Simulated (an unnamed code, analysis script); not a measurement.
## MnAu4: exchange couplings from spin spirals, by hand

Solve by hand for the leading couplings of MnAu4 from a few spiral energies, and test them on the rest.

Calculated with the unnamed code; PBE, PAW set soft_1.

Experimental background.

For Au4Mn, tetragonal Ni4Mo-type (annealed polycrystalline bulk), “Au4Mn, a localized ferromagnet with strong spin-orbit coupling, long-range ferromagnetic exchange and high Curie temperature” (2022, arxiv:2210.14069) gives, by magnetometry: ordering temperature (Curie temperature) 385 K [abstract value; the paper's table and mean-field fit give 387 K].

## (1) Starting point

The structure is tetragonal, space group I4/m (No. 87). The conventional cell has a = 6.531 Å, b = 6.531 Å, c = 4.002 Å, α = 90.00°, β = 90.00°, γ = 90.00°. Nearest to Mn lie 12 Au at 2.86 to 2.93 Å. Nearest to Au lie 9 Au at 2.85 to 2.98 Å and 3 Mn at 2.86 to 2.93 Å. Farther neighbours are not listed.

The cell comes from the Materials Project, a database of computed structures, and the real compound, where it exists, may take another one.

## (2) One of the runs

File input.yaml:

```yaml
crystal:
  lattice:
    - [-3.2652766479, 3.2652766479, 2.0010586799]
    - [3.2652766479, -3.2652766479, 2.0010586799]
    - [3.2652766479, 3.2652766479, -2.0010586799]
  atoms:
    - { symbol: Mn, position: [0.0, 0.0, 0.0], spin: 4.01, spin_axis: [1.0, 0.0, 0.0] }
    - { symbol: Au, position: [0.60154496, 0.79538826, 0.39693323] }
    - { symbol: Au, position: [0.79538826, 0.39845504, 0.1938433] }
    - { symbol: Au, position: [0.20461174, 0.60154496, 0.8061567] }
    - { symbol: Au, position: [0.39845504, 0.20461174, 0.60306677] }
kpoints:
  mp_grid: { grid: [12, 12, 12] }
hamiltonian:
  xc: pbe
  pseudopotentials: { kind: paw, paw: { folder: soft_1 } }
scf:
  occupations: { method: fermi_dirac, width: 0.05 }
  max_iter: 120
  convergence: { dr2_threshold: 1.0e-08 }
  lower_state_search: "off"
basis:
  ecutwfc: 420.0
magnetization:
  noncollinear: true
  spin_spiral: { q: [-0.16666667, 0.16666667, 0.16666667] }
checkpoint:
  read: start
```

Started as:

```sh
> dft run input.yaml --threads 2 --pin off --max-ram 5632MiB --backend cpu --events-out ev --progress --plain --runs-dir out
```

Numbers of over 12 decimals in the logs are rounded to 6 here.

The program printed:

```text
Warning: checkpoint.read: spin treatment differs: saved collinear, current noncollinear; the saved charge density seeds this run and the saved magnetisation is carried along the axis that this deck's starting moments share; the saved density holds an absolute magnetisation of 4.5e0 μB; saved orbitals and DFT+U occupations are not carried; the saved PAW projector densities are carried along that axis
[...]
E_nonlocal   = 854.312604
  E_hartree    = 3826.571954
  E_xc         = -969.115463
  E_vxc        = -1183.768832  (∫ρ·V_xc dr)
  E_paw        = -40255.915707  (= ΣΔE_a)
  E_vpaw       = -1937.649738  (= ΣTr[D̂ρ^β])
  E_aug_tail   = 0.006770  (compensation charges beyond the density's cutoff)
  E_ewald      = -13428.530447
  E_smearing   = -0.013043  (= −TS)
  E_closure    = 0.000000  (closes the sum)
  Σ components = -56504.051049   (vs F -56504.051049, Δ=0.00e0)
[key lines of the parts left out:]
SCF converged after 8 iterations
Magnetization: |M| = 4.1315 μB,  M = (+4.1315, -0.0000, +0.0000) μB
Free energy (F): -56504.051049 eV
Fermi energy:    19.001140 eV
```

The job ended after 11 min (2 threads of Arm Neoverse V2, shared host; peak memory 5.1 GiB; 23 min of CPU time).

## (3) The energies

All runs are this input with another q; energies count from q = 0, for the one Mn atom of the cell, with the moments at 90° to the axis. The moment in the atom's sphere stays within 3 % of 4.01 μB.

| q (reciprocal lattice) | E(q) − E(0) (meV) |
| --- | --- |
| (-0.333, 0.333, 0) | 57.13 |
| (-0.5, 0.5, 0) | 79.16 |
| (-0.5, 0.5, 0.333) | 85.95 |
| (-0.5, 0.5, 0.5) | 90.25 |
| (-0.333, 0.333, 0.333) | 74.90 |
| (-0.167, 0.167, 0.167) | 25.78 |
| (-0.167, -0.167, 0.167) | 86.76 |
| (-0.333, -0.333, 0.333) | ? |

Wanted: the energy at q = (-0.333, -0.333, 0.333).

## (4) The model

With E = −Σ J_ij e_i·e_j over ordered pairs of unit vectors, a spiral of cone angle θ has e_i·e_j = cos²θ + sin²θ cos(2π q·n) for atoms a lattice vector n apart. So E(q) − E(0) = sin²θ Σ_shells J_s c_s(q), with c_s(q) = Σ_n [1 − cos(2π q·n)] over the vectors of shell s; here sin²θ = 1.

The nearest 3 shells of Mn: 2 atoms at 4.00 Å, 8 atoms at 5.03 Å and 4 atoms at 6.53 Å.

| q | c_1 | c_2 | c_3 |
| --- | --- | --- | --- |
| (-0.333, 0.333, 0) | 0 | 6 | 6 |
| (-0.5, 0.5, 0) | 0 | 8 | 8 |
| (-0.5, 0.5, 0.333) | 0 | 14 | 2 |
| (-0.5, 0.5, 0.5) | 0 | 16 | 0 |
| (-0.333, 0.333, 0.333) | 0 | 12 | 3 |
| (-0.167, 0.167, 0.167) | 0 | 4 | 3 |
| (-0.167, -0.167, 0.167) | 3 | 4 | 0 |
| (-0.333, -0.333, 0.333) | 3 | 12 | 0 |

## (5) Solving for the couplings

3 wavevectors fix 3 couplings:

- 0 J_1 + 6 J_2 + 6 J_3 = 57.13 meV, at q = (-0.333, 0.333, 0)
- 0 J_1 + 12 J_2 + 3 J_3 = 74.90 meV, at q = (-0.333, 0.333, 0.333)
- 3 J_1 + 4 J_2 + 0 J_3 = 86.76 meV, at q = (-0.167, -0.167, 0.167)

The solution is J_1 = 22.1 meV, J_2 = 5.15 meV and J_3 = 4.37 meV. The other points test it:

| q | from the model (meV) | computed (meV) |
| --- | --- | --- |
| (-0.5, 0.5, 0) | 76.17 | 79.16 |
| (-0.5, 0.5, 0.333) | 80.82 | 85.95 |
| (-0.5, 0.5, 0.5) | 82.37 | 90.25 |
| (-0.167, 0.167, 0.167) | 33.71 | 25.78 |

At the withheld point, 3 × (22.1) + 12 × (5.15) + 0 × (4.37) = 128 meV.

## (6) An ordering temperature

In mean field, classical unit spins order at k_BT = (2/3) J(q*), where J(q) = J(0) − Σ J_s c_s(q) and q* makes it largest. Here J(0) = 2 × (22.1) + 8 × (5.15) + 4 × (4.37) = 103 meV. No wavevector on a grid of twelfths raises it, so q* = 0. T = 2 × 102.8 / (3 × 0.08617) = 795 K.

## (7) What came out

```
predicted at the withheld point : 128 meV
computed there                  : 94.7 meV
J_1                             : 22.1 meV
J_2                             : 5.15 meV
J_3                             : 4.37 meV
mean-field temperature by hand  : 795 K
```

What this shows: The model predicts 128 meV at the withheld point, and the run gave 94.7 meV, a miss of 35 % of the energy range, so the prediction fails. The points that fix the couplings were chosen among well-conditioned sets, weighing the miss at the visible test points against simple coefficients; there 3 shells miss by up to 7.9 meV, 8.4 % of the range. That is too much: this solution does not describe the spirals, and its couplings and temperature are no more than a scale. A least-squares fit of 4 shells to the points with a result, r.m.s. miss 3.4 meV, gives J_1 = 15.5, J_2 = 4.02 and J_3 = 3.91 meV and 703 K. Mean field leaves out fluctuations and runs high. No spin–orbit coupling is included. Energies are free energies at a smearing of 0.05 eV, and with partly filled levels differences shift, at times strongly, as the smearing goes to zero. In doubt: the program's search for lower states was switched off, so a lower magnetic state than those reached may exist.

Calculation against experiment:

```
                quantity  measured  mean field on the full fit
ordering temperature (K)       385               703 (+82.6 %)
```

Measured values from arxiv:2210.14069 (2022).

Verdict: The ordering temperature is off by +82.6 %: a clear miss. Mean-field temperatures run high for given couplings and spin length. No cell relaxation is part of this session.

[Logs and program files are shortened in this print: banners, set-up blocks, solver, clock and traceback lines can be left out without a mark of their own.]

[Logs are printed without paths, hosts, clocks, repeated set-up lines and the standing remarks that a program may print on its own settings, such as how far it seeks lower states.]

[Hosts, paths, dates, database ids (printed as entryN), source tags and the programs' standing remarks are cut or masked in the printed files.]
